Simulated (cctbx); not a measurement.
## Diagnosing a refinement

Cell a = 5.2410 Å, b = 5.2410 Å, c = 8.1120 Å, α = 90.00°, β = 90.00°, γ = 120.00°; space group P6/mmm (no. 191). The compound is LaZn6Si6.

Simulated single-crystal data (cctbx): Mo Kα, λ = 0.71073 Å, to d = 0.8 Å, 70 % of the full sphere, strongest reflection 5000 counts, noise from counting, a 2 % proportional error and a noise floor of 8 counts (s.d.); no absorption.

An anisotropic refinement with weights 1/σ² prints:

```text
Rint 0.051, 112 unique reflections to 0.80 A
cycle     R1     wR2    GooF  max shift (A)
   1  0.0269  0.0538   2.096   0.00034
   2  0.0135  0.0258   1.005   0.00000
final R1 0.0135 wR2 0.0258 GooF 1.005  parameters 13  data/parameter 8.6
atom        x        y        z      Ueq    occ   su(xyz)  su(Uiso or U11)
La1    0.00000  0.00000  0.00000   0.0122  1.000  0.00000  0.0003
Zn1    0.00000  0.50000  0.24959   0.0167  1.000  0.00008  0.0003
Mg1    0.00000  0.00000  0.33561   0.0106  1.000  0.00040  0.0009
Si1    0.33333  0.66667  0.50000   0.0201  1.000  0.00000  0.0009
Si2    0.33333  0.66667  0.00000   0.0184  1.000  0.00000  0.0008
difference map: max 1.08 min -0.67 rms 0.17
Q1    0.0000  0.0000  0.5000    1    1.13  1.33 A from Mg1
Q2    0.0000  0.0000  0.2544    2    1.11  0.66 A from Mg1
Q3    0.0000  0.0000  0.3652    2    0.88  0.24 A from Mg1
Q4    0.0000  0.0000  0.0000    1    0.73  0.00 A from La1
Q5    0.3333  0.6667  0.3588    4    0.46  1.15 A from Si1
Q6    0.2074  0.4148  0.2526   12    0.40  1.37 A from Zn1
```

Q: Accept it or mend it, and why?

Mend it. The fault: wrong element: Mg1 is Si. Against the right model at the same level, R1 goes from 0.0113 to 0.0135 and GooF from 0.78 to 1.00 and U of Mg1 shrinks from 0.0219 to 0.0106 Å². Mg1 has 2 electrons too few and its U shrinks to make up, as expected (near an absorption edge f′ can widen the mismatch well beyond the difference in Z).

The compound is LaZn6Si6. The right model at the same level gives:

```text
Rint 0.051, 112 unique reflections to 0.80 A
cycle     R1     wR2    GooF  max shift (A)
   1  0.0132  0.0241   0.941   0.00013
   2  0.0113  0.0200   0.778   0.00000
final R1 0.0113 wR2 0.0200 GooF 0.778  parameters 13  data/parameter 8.6
atom        x        y        z      Ueq    occ   su(xyz)  su(Uiso or U11)
La1    0.00000  0.00000  0.00000   0.0122  1.000  0.00000  0.0002
Zn1    0.00000  0.50000  0.24956   0.0167  1.000  0.00006  0.0003
Si1    0.00000  0.00000  0.33560   0.0219  1.000  0.00031  0.0007
Si2    0.33333  0.66667  0.50000   0.0203  1.000  0.00000  0.0007
Si3    0.33333  0.66667  0.00000   0.0186  1.000  0.00000  0.0006
difference map: max 1.01 min -0.73 rms 0.14
Q1    0.0000  0.0000  0.5000    1    1.06  1.33 A from Si1
Q2    0.0000  0.0000  0.2415    2    0.77  0.76 A from Si1
Q3    0.0000  0.0000  0.0000    1    0.61  0.00 A from La1
Q4    0.3333  0.6667  0.3591    4    0.46  1.14 A from Si2
Q5    0.2074  0.4147  0.2539   12    0.42  1.37 A from Zn1
Q6    0.0000  0.0000  0.3707    2    0.41  0.28 A from Si1
```

Isotropic U is held between 0.0001 and 1 Å² by the program, and listed peak heights are interpolated, so they can pass the grid's maximum.

This is a model crystal, built by substitution and not relaxed, with assumed displacement parameters.

Wall times of the underlying runs (cctbx, LaZn6Si6), all on 1 thread of Arm Neoverse V1, shared host:

| run | wall time |
| --- | --- |
| refinement | 0.49 s |
| refinement (altered settings) | 0.58 s |

[Middle refinement cycles are left out of these outputs.]

[Logs are printed without paths, hosts, clocks, repeated set-up lines and the standing remarks that a program may print on its own settings, such as how far it seeks lower states.]
